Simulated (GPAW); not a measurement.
## Energy mapping worked by hand: free-standing square Fe monolayer, spacing 2.671 A

Aim: get Heisenberg couplings of free-standing square Fe monolayer, spacing 2.671 A from the energies of collinear orders, with pencil and paper, and test them on an order left out of the fit.

Main program and level: GPAW 26.7.0; PBE; plane waves with GPAW's PAW setups, scalar-relativistic.

**1. The starting structure**

The cell holds 1 atom: 1 Fe. Cell: a = 2.671 Å, b = 2.671 Å, c = 14.000 Å, α = 90.0°, β = 90.0°, γ = 90.0°. model lattice. Vacuum lies along c.

**2. The parallel order**

All energies count from this run.

The input, order1.py:

```python
import json
import numpy as np
from ase import Atoms
from ase.parallel import paropen, parprint
from gpaw import GPAW

atoms = Atoms(['Fe'],
    cell=[[2.671, 0.0, 0.0],
         [0.0, 2.671, 0.0],
         [0.0, 0.0, 14.0]],
    scaled_positions=[[0.0, 0.0, 0.5]],
    pbc=True,
    magmoms=[2.8])
atoms.calc = GPAW(mode={'name': 'pw', 'ecut': 550},
    xc='PBE',
    kpts={'size': (10, 10, 1), 'gamma': True},
    occupations={'name': 'fermi-dirac', 'width': 0.1},
    convergence={'density': 1e-05, 'energy': 1e-05},
    maxiter=200,
    txt='order1.txt')
e = atoms.get_potential_energy(force_consistent=True)
res = {'free_energy': e, 'energy_sigma0': atoms.get_potential_energy(), 'fermi_energy': atoms.calc.get_fermi_level()}
res['moments'] = atoms.get_magnetic_moments().tolist()
res['total'] = atoms.get_magnetic_moment()
parprint('site moments (muB):', np.round(res['moments'], 3))
parprint(f"total moment: {res['total']:.3f} muB")
parprint(f'free energy: {e:.6f} eV')
atoms.calc.write('order1.gpw')
n = atoms.calc.get_pseudo_density()
up, down = (atoms.calc.get_pseudo_density(spin=i) for i in (0, 1))
np.savez('grids.npz', density=n, spin=up - down)
with paropen('results.json', 'w') as f:
    json.dump(res, f)
```

Launch:

```sh
$ OMP_NUM_THREADS=1 python3 order1.py > order1.log
```

What it wrote:

```text
site moments (muB): [3.034]
total moment: 3.215 muB
free energy: -6.769967 eV

--- order1.txt ---
Input parameters:
  mode=PW(ecut=550),
  convergence={'density': 1e-05, 'energy': 1e-05},
  kpts=MonkhorstPack(size=(10, 10, 1), gamma=True),
  maxiter=200,
  occupations=Occupations(name='fermi-dirac', width=0.1),
  xc=XC(name='PBE')

Diagonalizing LCAO Hamiltonian
Converting LCAO to pw mode
   .------.
  /|      |
[...]
|          3 |        -4.192 |     1.000 |        -1.626 |     0.002 |
|          4 |        -4.192 |     1.000 |        -1.209 |     0.000 |
|          5 |        -3.735 |     1.000 |        -1.209 |     0.000 |
|          6 |        -1.992 |     0.056 |        -0.244 |     0.000 |
|          7 |         1.350 |     0.000 |         1.445 |     0.000 |
|          8 |         2.468 |     0.000 |         2.469 |     0.000 |

No gap
No difference between direct/indirect transitions


[key lines of the parts left out:]
Free energy:      -6.769967
Converged in 13 steps
dipole moment: (-6.458023, -6.458023, -0.000069)  # |e|*Ang
Fermi level: -2.275
```

Wall time 15 s (1 MPI rank of Arm Neoverse V2, shared host); peak memory 0.19 GiB.

Spin moment in the augmentation sphere by atom:

```csv
atom,spin moment in the augmentation sphere (μB)
Fe1,3.03
```

This step gave:

- magnetization: 3.215 μB
- final state: ferromagnetic

After 13 cycles the largest moment stands at 3.03 μB.

**3. The orders used for the fit**

The other orders were run with the same settings, on meshes that hold the same points. Free energies (smearing 0.1 eV, its entropy term included) are divided by the number of Fe atoms; q is in fractions of the reciprocal vectors of the first run's cell.

| order | atoms | mesh | free energy (eV) | eV per Fe | largest moment (μB) |
| --- | --- | --- | --- | --- | --- |
| F + | 1 | 10×10×1 | -6.7700 | -6.7700 | 3.03 |
| AF q=(1/2,1/2,0) +- | 2 | 5×10×1 | -13.0012 | -6.5006 | 2.89 |

**4. Counting neighbours**

With E = −Σ J e_i·e_j over ordered pairs of unit vectors, turning a neighbour from parallel to opposed costs 2J a Fe atom. So an order lies 2 Σ n J over the parallel one, n being the opposed neighbours in each shell.

```
shell  distance (Å)  neighbours  opposed in AF q=(1/2,1/2,0) +-  opposed in AF q=(0,1/2,0) +-
   J1          2.67           4                               4                             2
   J2          3.78           4                               0                             4
```

Only J1 is kept.

**5. Solving**

```
2 × 4 × J1 = +269.34 meV    (AF q=(1/2,1/2,0) +-)
J1 = +33.67 meV
```

**6. The test**

The couplings now give the orders that were left out:

```
2 × 2 × (+33.67) = +134.68 meV    (AF q=(0,1/2,0) +-)
```

The runs themselves:

| order | atoms | mesh | free energy (eV) | eV per Fe | largest moment (μB) | over the parallel order (meV) | foretold (meV) |
| --- | --- | --- | --- | --- | --- | --- | --- |
| AF q=(0,1/2,0) +- | 2 | 10×5×1 | -13.1879 | -6.5939 | 2.93 | +176.03 | +134.68 |

**7. One more shell**

The miss asks for the next shell, which takes one more order into the fit and leaves none for a test.

```
2 × 4 × J1 = +269.34 meV    (AF q=(1/2,1/2,0) +-)
2 × 2 × J1 + 2 × 4 × J2 = +176.03 meV    (AF q=(0,1/2,0) +-)
J1 = +33.67 meV
J2 = +5.17 meV
```

**8. Outcome**

- J1 (Fe–Fe at 2.67 Å): 33.7 meV
- largest miss on the orders left out: 41 meV
- J1 with 2 shells: 33.7 meV
- J2 with 2 shells: 5.17 meV

The model misses the order left out by 41 meV, 15 % of the span of the orders, so it holds only roughly. With the next shell added the couplings are J1 = +33.67 and J2 = +5.17 meV, untested. The first dropped shell that the test feels is J2 at 3.78 Å. The site moments spread by 4.7 % over the orders. In a metal couplings reach far, and the mesh was not tested. The couplings are effective ones: further shells with opposed neighbours are folded into them or show in the miss. No mean-field temperature is given: it needs a model that holds, an unfrustrated order and couplings in all three dimensions.

[Logs and program files are shortened in this print: banners, set-up blocks, solver, clock and traceback lines can be left out without a mark of their own.]

[Logs are printed without paths, hosts, clocks, repeated set-up lines and the standing remarks that a program may print on its own settings, such as how far it seeks lower states.]

[Hosts, paths, dates, database ids (printed as entryN), source tags and the programs' standing remarks are cut or masked in the printed files.]

[Where a cell is said to come from a database of computed structures, the database is the Materials Project.]
